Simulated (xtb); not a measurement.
Species: C$_{2}$H$_{2}$Cl$_{2}$, SMILES `Cl/C=C/Cl` (charge 0, multiplicity 1).

Q: Give a relaxed geometry from GFN2-xTB (xtb).

A: the end point of this relaxation (outside a Z-matrix the atoms follow the SMILES, hydrogens last).
Z-matrix (Å, degrees):
```
C
C 1 1.3239
H 2 1.0785 1 123.78
H 1 1.0785 2 123.78 3 -180.00
Cl 1 1.7128 4 114.77 2 -180.00
Cl 2 1.7128 3 114.77 1 -180.00
```
